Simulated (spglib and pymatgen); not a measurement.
Film: MnNiO3, R-3, hexagonal axes (No. 148), a = b = 4.9099 Å, c = 13.5810 Å, α = β = 90.00°, γ = 120.00°.

Substrate: GaAs, F-43m (No. 216), a = b = c = 5.7502 Å, α = β = γ = 90.00°; face (111).

**Question.** How well do low-index faces of MnNiO3 match GaAs (111)? Give a small common cell within about 3 % in length and 1 % in angle.

**Answer.** One answer among several that fit: lattice matching after Zur and McGill, cells up to 250 Å², about 3 % in length and 1 % in angle, strain as put on the film; geometry alone, chemistry at the interface ignored.

```csv
film face,film meshes,substrate meshes,area (Å²),side 1 (Å),side 2 (Å),angle (°),strain 1 (%),strain 2 (%)
(001),9,13,186.1,14.66,14.66,60.0,-0.5,-0.5
(100),none,–,–,–,–,–,–,–
(110),6,16,229.1,10.76,21.52,81.8,+0.7,-1.4
(012),none,–,–,–,–,–,–,–
```

GaAs: Coordinates from mp-2534 of the Materials Project (computed, not measured).

Coordinates from mp-19331 of the Materials Project (computed, not measured). (spglib and pymatgen; tolerance 0.01 Å.)
